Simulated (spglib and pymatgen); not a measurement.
Space group I4₁/amd, origin choice 1 (No. 141); a = b = 4.4379 Å, c = 13.8612 Å, α = β = γ = 90.00°

```
atom  site  symmetry       x       y       z
----  ----  --------  ------  ------  ------
Sr      4b      -4m2  0.0000  0.0000  0.5000
Si      8e      2mm.  0.0000  0.0000  0.0835
```

In the conventional cell, repeated periodically, the Sr atom at (0.0000, 0.0000, 0.5000) of the first cell is removed; no atom relaxes.

Problem. Which space group has the crystal after this change?

Solution. Tetragonal, point group -42m (order 8, from 16), Pearson symbol tP11. Sites in one of the equivalent settings:

Space group P-4m2 (No. 115); a = b = 4.4379 Å, c = 13.8612 Å, α = β = γ = 90.00°

```tsv
atom	site	symmetry	x	y	z
Sr	2g	2mm.	0.5000	0.0000	0.2500
Sr	1b	-4m2	0.5000	0.5000	0.0000
Si	2g	2mm.	0.0000	0.5000	0.3335
Si	2e	2mm.	0.0000	0.0000	0.0835
Si	2f	2mm.	0.5000	0.5000	0.4165
Si	2g	2mm.	0.0000	0.5000	0.1665
```

Coordinates from mp-1727 of the Materials Project (computed, not measured). (spglib and pymatgen; tolerance 0.01 Å.)
